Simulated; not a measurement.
An input for the program (SrLi2SnS4 (I-42m)):

```yaml
crystal:
  lattice:
    - [-3.3295, 3.3295, 3.959]
    - [3.3295, -3.3295, 3.959]
    - [3.3295, 3.3295, -3.959]
  atoms:
    - { symbol: Li, position: [0.25, 0.75, 0.5] }
    - { symbol: Li, position: [0.75, 0.25, 0.5] }
    - { symbol: Sr, position: [0.5, 0.5, 0.0] }
    - { symbol: Sn, position: [0.0, 0.0, 0.0] }
    - { symbol: S, position: [0.03526, 0.03526, 0.4132] }
    - { symbol: S, position: [0.96474, 0.37794, 0.0] }
    - { symbol: S, position: [0.62206, 0.62206, 0.5868] }
    - { symbol: S, position: [0.37794, 0.96474, 0.0] }
kpoints:
  mp_grid: { grid: [4, 4, 4] }
hamiltonian:
  xc: pbe
scf:
  occupations: { method: fixed }
gw:
  n_empty_bands: 285
  ecut_chi: 150
  qp_bands: [v1, c1]
  qp_kpoints: []
  bse:
    transition_bands: [v11, c6]
    qp_source: scissors
    spin: both
    broadening: 0.15
    e_max: 10
    de: 0.1
    n_excitons: 12
    scissors: 1.486
```

```sh
dft run input.yaml --threads 2 --pin off --max-ram 92160MiB --backend cuda --events-out ev --progress --plain --runs-dir out --devices 1 --max-vram 13GiB  # rebuilt from the run's record
```

Estimate wall time and host memory on 1 × NVIDIA H100 80GB HBM3 (shared by 6 runs) with 2 threads of AMD EPYC 7R13 (Zen 3), shared host.

It took 41 s; on shared hardware allow 20 s to 81 s. Peak host memory was 2.2 GiB. The sizes that set the cost: 3445 plane waves a state, 13 irreducible k points, 312 bands summed, 739 plane waves in the screening, 4257 rows in the electron-hole matrix and 6 SCF cycles.

The kernel grows as the square of the matrix size, and full diagonalisation as its cube.

[Paths, hosts, dates, memory and timing lines, banners, echoed tables and standing remarks are left out of the program output.]

[Logs are printed without paths, hosts, clocks, repeated set-up lines and the standing remarks that a program may print on its own settings, such as how far it seeks lower states.]

[Runs of the session that timed out or met a known fault of the program may be left out.]

[Cells called generated may have been cut or substituted from an entry of the Crystallography Open Database or the Materials Project.]

[Hosts, paths, dates, database ids (printed as entryN), source tags and the programs' standing remarks are cut or masked in the printed files.]
